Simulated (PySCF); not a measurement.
Gas-phase reaction: 2 TiO2 + 4 NH + 4 H2 ⇌ Ti(NH2)4 + Ti(OH)4

Computed with PySCF (xtb for GFN2) and rigid-rotor harmonic-oscillator thermochemistry at 1 bar. † marks an energy on the PBE0/def2-TZVP geometry and frequencies; other levels use their own. CCSD(T) freezes the core. Open shells (unrestricted): NH (multiplicity 3); the rest are closed-shell singlets. GFN2 has no spin-polarisation term. B3LYP is the form with VWN-RPA correlation. Ti(NH2)4, Ti(OH)4: computed as isolated molecules; such fragments, hydroxides, amides, oligomers or adducts are transient or little studied in the gas. CCSD(T) isn't extrapolated to the basis-set limit. The harmonic model lacks anharmonicity and excited electronic states, which grow with temperature; levels with a mode under 35 cm⁻¹ are left out. Warning, large T1 diagnostic: Ti(NH2)4, Ti(OH)4, TiO2 (CCSD(T)/def2-SVP†). Warning, point group unlike the PBE0 one: Ti(NH2)4 (GFN2-xTB).

```
level               ΔE electronic, kJ  ΔH°(298 K), kJ  ΔS°(298 K), J/K  ΔG°(800 K), kJ
------------------  -----------------  --------------  ---------------  --------------
B3LYP/def2-TZVP†                -2449           -2303            -1007           -1500
BLYP/def2-TZVP†                 -2368           -2223            -1007           -1419
CCSD(T)/def2-SVP†               -2340           -2195            -1007           -1391
GFN2-xTB                        -3611           -3480             -934           -2739
HF/def2-TZVP†                   -2079           -1933            -1007           -1129
M06-2X/def2-TZVP†               -2650           -2504            -1007           -1701
PBE/def2-SVP                    -2537           -2397            -1004           -1597
r2SCAN/def2-TZVP†               -2473           -2328            -1007           -1524
ωB97X-V/def2-TZVP†              -2554           -2408            -1007           -1604
```
ΔH° is lowest at GFN2-xTB and highest at HF/def2-TZVP†. No reference value is set beside these.
